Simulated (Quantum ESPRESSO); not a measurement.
# Convergence study of shifted k-point meshes for SrO (I4mm, 2 atoms in the cell)

```yaml
crystal:
  lattice:
    - [0.00000, 2.56710, 2.56710]
    - [2.56710, 0.00000, 2.56710]
    - [2.56710, 2.56710, 0.00000]
  atoms:
    - { symbol: Sr, position: [0.00974, 0.00974, 0.99026] }
    - { symbol: O, position: [0.50000, 0.50000, 0.50000] }
```

Method of the run: PBEsol, PSlibrary PAW (PBE, semicore) pseudopotentials (plane waves; Quantum ESPRESSO).

Base settings: ecutwfc = 55 Ry; ecutrho = 385 Ry; occupations = smearing; smearing = fd; degauss = 0.0036749 Ry; input_dft = pbesol; potentials = {Sr: Sr.pbe-spn-kjpaw_psl.1.0.0.UPF, O: O.pbe-n-kjpaw_psl.0.1.UPF}; K_POINTS = automatic 7 7 7 0 0 0; conv_thr = 1e-08 Ry; mixing_beta = 0.7.

Shifted meshes do not hold Γ, so a gap read on them misses any band edge there.

Only quantities that move along the ladder and can be compared are tabulated.

The count of work is k-points × plane waves × bands × iterations; it is no time. 

The starting cell has typed, rounded lattice constants, without a prior relaxation at this level. Its lattice was rescaled by up to half a per cent. One atom was moved a little off its site on purpose.

| K_POINTS | free energy less the last step's (meV/atom) | pressure (GPa) | largest difference of a force vector from the last step's (eV/Å) | gap on the mesh (eV) | count of work / last |
|---|---|---|---|---|---|
| automatic 2 2 2 1 1 1 | -52.58 | -1.73 | 0.052 | 5.615 | 0.00082 |
| automatic 3 3 3 1 1 1 | -3.62 | -0.72 | 0.007 | 4.386 | 0.0028 |
| automatic 4 4 4 1 1 1 | -0.34 | -0.65 | 0.001 | 3.892 | 0.0055 |
| automatic 5 5 5 1 1 1 | -0.03 | -0.63 | 0.000 | 3.651 | 0.011 |
| automatic 6 6 6 1 1 1 | -0.01 | -0.62 | 0.000 | 3.515 | 0.017 |
| automatic 7 7 7 1 1 1 | 0.00 | -0.63 | 0.000 | 3.432 | 0.028 |
| automatic 8 8 8 1 1 1 | 0.00 | -0.63 | 0.000 | 3.377 | 0.040 |
| automatic 9 9 9 1 1 1 | 0.00 | -0.63 | 0.000 | 3.339 | 0.057 |
| automatic 10 10 10 1 1 1 | 0.00 | -0.63 | 0.000 | 3.312 | 0.076 |
| automatic 11 11 11 1 1 1 | 0.00 | -0.63 | 0.000 | 3.292 | 0.10 |
| automatic 12 12 12 1 1 1 | 0.00 | -0.63 | 0.000 | 3.276 | 0.13 |
| automatic 13 13 13 1 1 1 | 0.00 | -0.63 | 0.000 | 3.264 | 0.16 |
| automatic 14 14 14 1 1 1 | 0.00 | -0.63 | 0.000 | 3.255 | 0.20 |
| automatic 16 16 16 1 1 1 | 0.00 | -0.63 | 0.000 | 3.241 | 0.30 |
| automatic 18 18 18 1 1 1 | 0.00 | -0.63 | 0.000 | 3.231 | 0.43 |
| automatic 19 19 19 1 1 1 | 0.00 | -0.63 | 0.000 | 3.228 | 0.50 |
| automatic 22 22 22 1 1 1 | 0.00 | -0.63 | 0.000 | 3.220 | 0.77 |
| automatic 24 24 24 1 1 1 | 0.00 | -0.63 | 0.000 | 3.216 | 1.0 |

Coarsest K_POINTS that holds the pressure within 0.2 GPa of the last step, with all finer ones: automatic 3 3 3 1 1 1, at 0.0028 of the last step's count of work; the step before is off by 1.1 GPa.

Coarsest K_POINTS that holds the forces within 0.01 eV/Å of the last step, with all finer ones: automatic 3 3 3 1 1 1, at 0.0028 of the last step's count of work; the step before is off by 0.052 eV/Å.
